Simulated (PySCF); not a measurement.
BH₃Na, SMILES [BH3-][Na], charge -1.

Coordinates come from a B3LYP-D3(BJ)/def2-TZVPD optimisation.

These are C-PCM-ωB97X/def2-TZVPD (PySCF) values and carry that method's errors.

The values are the electrostatic part of the solvation free energy, E(continuum) − E(gas) at the gas-phase geometry, in a cavity of scaled van der Waals radii (PySCF's table); cavitation and dispersion terms are not included. A continuum can't describe solvent molecules that bind to the metal. In vacuum the orbital gap is 3.60 eV.

```
solvent                    ε  ΔG(elec) (kcal/mol)  gap (eV)
---------------------  -----  -------------------  --------
water                  78.36                  ___       ___
benzene                 2.27                -23.9      4.42
N,N-dimethylformamide  37.22                -45.6      4.94
```

Question: Some entries are withheld; supply them. (An estimate is asked for; the answer gives what the named calculation found.)

Answer: 
- water, ΔG(elec) (kcal/mol): -46.5
- water, gap (eV): 4.97
